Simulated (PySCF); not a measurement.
Gas-phase reaction: 4 SiH3I ⇌ 2 I2 + Si + 3 SiH4, at 1600 K and a standard pressure of 1 bar. Level: M06-2X/def2-TZVP†.

Energies from PySCF, thermal terms from the rigid-rotor harmonic-oscillator model, ideal gas at 1 bar. † marks an energy on the PBE0/def2-TZVP geometry and frequencies. Open shells (unrestricted): Si (multiplicity 3, electronic degeneracy 9); the rest are closed-shell singlets. Spin-orbit splitting is ignored; it lowers the true energy and changes the entropy of Si. I: scalar-relativistic def2 core potential, no spin-orbit coupling. The harmonic model lacks anharmonicity and excited electronic states, which grow with temperature; levels with a mode under 35 cm⁻¹ are left out.

```csv
species,E (Ha),H(1600 K) − E (kJ/mol),S°(1600 K) (J/mol/K)
SiH3I,-588.93661,188.8,403.3
I2,-595.27762,59.9,322.5
Si,-289.34910,33.3,203.6
SiH4,-291.85329,193.7,323.3
```
E: electronic energy; H − E holds the zero-point and thermal terms. 1 Ha = 2625.5 kJ/mol.

Question: Work out ΔH°, ΔS°, ΔG° and log10 K from these numbers.

Answer: 1. ΔE = 2×(-595.27762) + 1×(-289.34910) + 3×(-291.85329) − 4×(-588.93661) = 0.28223 Ha = 741.0 kJ.
2. Δ(H − E) = 2×(59.9) + 1×(33.3) + 3×(193.7) − 4×(188.8) = -21.0 kJ, so ΔH° = 720.0 kJ.
3. ΔS° = 2×(322.5) + 1×(203.6) + 3×(323.3) − 4×(403.3) = 205.3 J/K; the number of gas molecules changes by +2.
4. ΔG° = ΔH° − TΔS° = 720.0 − 1600×(205.3)/1000 = 391.5 kJ.
5. log10 K = −ΔG°/(RT ln 10) = -12.78, with RT ln 10 = 30.63 kJ/mol; at standard pressures the reactants are favoured.
6. A shift of 10 kJ in ΔE would move log10 K by 0.33 here.
For scale, ΔH°(298 K) is 733 kJ at this level, 720 kJ at ωB97M-V/def2-TZVP†, and runs from 617 to 794 kJ over the 18 levels computed; the NASA 1993 table gives 686 kJ (entries not checked at source). After a fit of one offset per element over all species, the range-separated, M06-2X, PBE0/def2-QZVP and CCSD(T)/def2-TZVPP enthalpies, where run, lie to one side of the table for I2 (+16 kJ/mol): a fault of the table's entry, another state or a shared error of the levels is possible; this was not checked at source.
